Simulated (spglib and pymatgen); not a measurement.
An unreduced description of a crystal follows.

```
CELL_PARAMETERS angstrom
     -3.52710    10.58128    -3.13906
      7.05419     0.00000     0.00000
      3.52710     3.52710    -3.13906
ATOMIC_POSITIONS crystal
  Ce 0.68472 0.72177 0.56140
  Ce 0.93472 0.72177 0.81140
  O  0.08676 0.20463 0.99772
  O  0.60390 0.23891 0.80386
  O  0.17512 0.88135 0.73264
  O  0.60390 0.88135 0.80386
  O  0.53268 0.23891 0.37508
  O  0.44432 0.56219 0.64016
  O  0.01554 0.56219 0.56894
  O  0.01554 0.20463 0.56894
  Si 0.43472 0.72177 0.31140
  Si 0.18472 0.72177 0.06140
```

### Question
Find the space group, the conventional cell and the occupied Wyckoff positions.

### Answer
Tetragonal, point group 4/mmm, Pearson symbol tI24; the primitive cell holds 12 atoms. Sites, in one of the equivalent choices of origin:

Space group I4₁/amd, origin choice 1 (No. 141); a = b = 7.054 Å, c = 6.278 Å, α = β = γ = 90.00°

```tsv
atom	site	symmetry	x	y	z
Ce	4b	-4m2	0.0000	0.0000	0.5000
Si	4a	-4m2	0.0000	0.0000	0.0000
O	16h	.m.	0.1788	0.0000	0.1692
```

Coordinates from mp-10523 of the Materials Project (computed, not measured). Analysis: spglib and pymatgen, 0.01 Å.
